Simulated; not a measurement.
Related cells compared by their volume per atom.

Cell A: Al2Cu (Fm-3m), 3 atoms in the cell; this is a structure built by hand that this text hasn't matched to a measured one; spin state with PBE: run without spin, k-point mesh 16×16×16 on the run's own vectors.
```xyz
3
Lattice="4.0889 0.0000 0.0000 0.0000 4.0889 0.0000 -2.0445 -2.0445 2.8918" Properties=species:S:1:pos:R:3 pbc="T T T"
Cu     0.0000     0.0000     0.0000
Al     0.0000     2.0445     1.4459
Al     2.0445     0.0000     1.4459
```

Cell B: Al2Cu (I4/mcm), 6 atoms in the cell; spin state with PBE: run without spin, k-point mesh 12×12×12 on the run's own vectors.
```xyz
6
Lattice="0.0000 0.0000 4.8728 -3.0301 3.0301 2.4364 -3.0301 -3.0301 2.4364" Properties=species:S:1:pos:R:3 pbc="T T T"
Al    -2.0705    -0.9596     2.4364
Al    -3.9897     0.9596     7.3092
Al    -3.9897    -0.9596     4.8728
Al    -2.0705     0.9596     4.8728
Cu     0.0000     0.0000     3.6546
Cu     0.0000     0.0000     1.2182
```

Computed with an electronic-structure code (plane waves, PAW), its PAW set soft_1. Each column's cells are at rest at that level. Cells are local rest points, mostly with their start's symmetry. The meshes named are those of the closing points.

Values (Å³):

| cell | PBE | r2SCAN (own geometry) |
|---|---|---|
| A | 16.12 | 15.72 |
| B | 14.91 | 14.41 |

With PBE the value of A exceeds that of B by 1.21 Å³. With r2SCAN (own geometry) the value of A exceeds that of B by 1.31 Å³.

The program is a code for electronic structure.
